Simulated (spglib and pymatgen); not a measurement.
Space group P-62m (No. 189); a = 7.7634 Å, b = 7.7634 Å, c = 4.7951 Å, α = 90.00°, β = 90.00°, γ = 120.00°

```tsv
atom	site	symmetry	x	y	z
Ce	3f	m2m	0.0000	0.4267	0.0000
Mg	3g	m2m	0.2407	0.2407	0.5000
Tl	2d	-6..	0.3333	0.6667	0.5000
Tl	1a	-62m	0.0000	0.0000	0.0000
```

**Question.** List the spots of the zero-order Laue zone for the beam along [011].

**Answer.** one of each Friedel pair, out to 0.58 1/Å (kinematic intensities, thin crystal, no double diffraction; above 0.5 % of the strongest):

| hkl | g (1/Å) | d (Å) | I (%) |
|---|---|---|---|
| 100 | 0.149 | 6.723 | 5.8 |
| 1 -1 1 | 0.256 | 3.904 | 7.8 |
| 0 1 -1 | 0.256 | 3.904 | 7.8 |
| 200 | 0.297 | 3.362 | 46 |
| 2 -1 1 | 0.331 | 3.017 | 92 |
| 1 1 -1 | 0.331 | 3.017 | 92 |
| 3 -1 1 | 0.445 | 2.245 | 28 |
| 2 1 -1 | 0.445 | 2.245 | 28 |
| 300 | 0.446 | 2.241 | 100 |
| 1 -2 2 | 0.490 | 2.040 | 25 |
| 2 -2 2 | 0.512 | 1.952 | 18 |
| 0 2 -2 | 0.512 | 1.952 | 18 |
| 3 -2 2 | 0.573 | 1.744 | 16 |
| 1 2 -2 | 0.573 | 1.744 | 16 |
| 4 -1 1 | 0.575 | 1.738 | 25 |
| 3 1 -1 | 0.575 | 1.738 | 25 |

Structure: Materials Project mp-21518, relaxed with DFT. Analysis: spglib and pymatgen, 0.01 Å.
